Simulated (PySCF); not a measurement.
Gas-phase reaction: GeH2Cl2 + 2 HCl → GeH4 + 2 Cl2

Method: PySCF energies (xtb for GFN2) plus ideal-gas RRHO corrections (1 bar). † marks an energy on the PBE0/def2-TZVP geometry and frequencies; other levels use their own. MP2 and CCSD(T) freeze the core. 6-31G* has spherical d functions here. All species are closed-shell singlets. B3LYP is the form with VWN-RPA correlation. Ge: all electrons, no relativistic terms. MP2 isn't extrapolated to the basis-set limit; its ΔH°(298 K) is 539.7 kJ in def2-SVP and 520.3 kJ in def2-TZVPP. CCSD(T) isn't extrapolated to the basis-set limit; its ΔH°(298 K) is 509.8 kJ in def2-SVP and 494.7 kJ in def2-TZVPP. The harmonic model lacks anharmonicity and excited electronic states, which grow with temperature; levels with a mode under 35 cm⁻¹ are left out.

ΔH° and ΔS° at 298 K: B3LYP/6-31G* 464 kJ, -11 J/K; CCSD(T)/def2-SVP† 510 kJ, -12 J/K; GFN2-xTB 376 kJ, -14 J/K; HF/6-31G* 519 kJ, -10 J/K; M06-2X/def2-TZVP† 494 kJ, -12 J/K; MP2/def2-SVP† 540 kJ, -12 J/K.

**Question.** With the heat capacities included, give log10 K (1 bar) at 500, 800, 1400, 1800, 2500 K from B3LYP/6-31G*, CCSD(T)/def2-SVP†, GFN2-xTB, HF/6-31G*, M06-2X/def2-TZVP†, MP2/def2-SVP†.

**Answer.** 
```csv
T (K),B3LYP/6-31G*,CCSD(T)/def2-SVP†,GFN2-xTB,HF/6-31G*,M06-2X/def2-TZVP†,MP2/def2-SVP†
500,-49.1,-53.9,-40.1,-54.8,-52.3,-57.1
800,-31.0,-34.1,-25.5,-34.6,-33.1,-36.0
1400,-18.1,-19.9,-15.1,-20.2,-19.3,-21.0
1800,-14.3,-15.7,-12.0,-15.9,-15.2,-16.5
2500,-10.5,-11.5,-9.0,-11.7,-11.2,-12.2
```
